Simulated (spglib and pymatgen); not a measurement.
```yaml
crystal:
  lattice:
    - [6.79491, 0.00000, 0.00000]
    - [0.00000, 4.38350, 0.00000]
    - [0.00000, 0.00000, 7.69803]
  atoms:
    - { symbol: Tm, position: [0.03213, 0.25000, 0.32035] }
    - { symbol: Tm, position: [0.96787, 0.75000, 0.67965] }
    - { symbol: Tm, position: [0.46787, 0.75000, 0.82035] }
    - { symbol: Tm, position: [0.53213, 0.25000, 0.17965] }
    - { symbol: Al, position: [0.14292, 0.25000, 0.93913] }
    - { symbol: Al, position: [0.85708, 0.75000, 0.06087] }
    - { symbol: Al, position: [0.35708, 0.75000, 0.43913] }
    - { symbol: Al, position: [0.64292, 0.25000, 0.56087] }
    - { symbol: Pd, position: [0.26944, 0.25000, 0.62039] }
    - { symbol: Pd, position: [0.73056, 0.75000, 0.37961] }
    - { symbol: Pd, position: [0.23056, 0.75000, 0.12039] }
    - { symbol: Pd, position: [0.76944, 0.25000, 0.87961] }
```

**Question.** Convert this structure to an XYZ file.

**Answer.** 
```xyz
12
Lattice="6.7949 0.0000 0.0000 0.0000 4.3835 0.0000 0.0000 0.0000 7.6980" Properties=species:S:1:pos:R:3 pbc="T T T"
Tm     0.2183     1.0959     2.4661
Tm     6.5766     3.2876     5.2320
Tm     3.1791     3.2876     6.3151
Tm     3.6158     1.0959     1.3830
Al     0.9711     1.0959     7.2295
Al     5.8238     3.2876     0.4686
Al     2.4263     3.2876     3.3804
Al     4.3686     1.0959     4.3176
Pd     1.8308     1.0959     4.7758
Pd     4.9641     3.2876     2.9222
Pd     1.5666     3.2876     0.9268
Pd     5.2283     1.0959     6.7713
```

The structure is the DFT-relaxed one (GGA, GGA+U or r2SCAN) of Materials Project entry mp-1095667. (spglib and pymatgen; tolerance 0.01 Å.)
